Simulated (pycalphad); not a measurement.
All values are pycalphad results on the COST 507 light-alloy database (1999) (1 atm), not direct measurements. The database dates from 1999; later assessments differ in places, in temperatures and in the compounds included. Diffusion is slow at the low end, where real alloys seldom reach equilibrium.

Molar enthalpy of Ta-2.53Ti (at.%) in equilibrium (SER reference):

```
T (°C)  H (kJ/mol)           phases
------  ----------  ---------------
3227        140.00           LIQUID
3077        133.74           LIQUID
3027        131.65           LIQUID
2927         93.41  BCC_A2 + LIQUID
2877         89.46           BCC_A2
2827         87.37           BCC_A2
2777         85.32           BCC_A2
2627         79.40           BCC_A2
2477         73.77           BCC_A2
2327         68.40           BCC_A2
2177         63.22           BCC_A2
2027         58.21           BCC_A2
1877         53.35           BCC_A2
1727         48.61           BCC_A2
1577         43.99           BCC_A2
1427         39.46           BCC_A2
1277         35.00           BCC_A2
1127         30.60           BCC_A2
977          26.26           BCC_A2
827          21.98           BCC_A2
677          17.76           BCC_A2
527          13.62           BCC_A2
377           9.57           BCC_A2
227           5.60           BCC_A2
```

Cooling from 3027 °C to 2877 °C, across the freezing range, releases 42.2 kJ/mol, or 238 J/g. The slope is 42 J/(mol K) in the liquid and 42 J/(mol K) just below the solidus, where it includes any heat of precipitation. Liquidus 2978 °C, solidus 2921 °C. Changes were sought between steps of 50 K, so a narrower field can be missed.

BCC_A2 is bcc.
